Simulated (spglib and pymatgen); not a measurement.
Space group Pnma (No. 62); a = 10.701 Å, b = 7.239 Å, c = 6.546 Å, α = β = γ = 90.00°

```csv
atom,site,symmetry,x,y,z
K,8d,1,0.1710,0.0029,0.4652
Y,4c,.m.,0.0030,0.2500,0.9347
F,8d,1,0.4235,0.0351,0.3511
F,4c,.m.,0.1683,0.2500,0.1313
F,4c,.m.,0.0124,0.2500,0.6009
F,4c,.m.,0.1941,0.7500,0.1632
```

List the spots of the zero-order Laue zone for the beam along [010].

one of each Friedel pair, out to 0.40 1/Å (kinematic intensities, thin crystal, no double diffraction; above 0.5 % of the strongest):

```tsv
hkl	g (1/Å)	d (Å)	I (%)
101	0.179	5.584	18
1 0 -1	0.179	5.584	18
200	0.187	5.351	17
201	0.241	4.143	1.4
2 0 -1	0.241	4.143	1.4
002	0.306	3.273	97
301	0.319	3.132	100
3 0 -1	0.319	3.132	100
102	0.320	3.130	2.3
1 0 -2	0.320	3.130	2.3
202	0.358	2.792	0.7
2 0 -2	0.358	2.792	0.7
400	0.374	2.675	6.2
401	0.404	2.476	31
4 0 -1	0.404	2.476	31
```

The structure is the DFT-relaxed one (GGA, GGA+U or r2SCAN) of Materials Project entry mp-17077. Worked out with spglib and pymatgen to 0.01 Å.
